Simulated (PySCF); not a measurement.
Gas-phase reaction: 2 c-Si₃H₆ + 2 C₄H₈ (isobutene) + C₂F₆ = 6 SiH₂F + 2 C₅H₈ (cyclic)

Energies from PySCF (xtb for GFN2), thermal terms from the rigid-rotor harmonic-oscillator model, ideal gas at 1 bar. † marks an energy on the PBE0/def2-TZVP geometry and frequencies; other levels use their own. Open shells (unrestricted): SiH₂F (multiplicity 2); the rest are closed-shell singlets. GFN2 has no spin-polarisation term. c-Si₃H₆, SiH₂F: computed as isolated molecules; such fragments, hydroxides, amides, oligomers or adducts are transient or little studied in the gas.

ωB97M-V/def2-TZVP† gives ΔH°(298 K) = -100 kJ.

What do LDA/def2-TZVP†, BLYP/def2-TZVP†, GFN2-xTB give?

LDA/def2-TZVP†: 104 kJ; BLYP/def2-TZVP†: -207 kJ; GFN2-xTB: -569 kJ. For scale, ΔH°(298 K) is -100 kJ at this level, -81 kJ at ωB97X-V/def2-TZVP†, and runs from -569 to 110 kJ over the 18 levels computed.
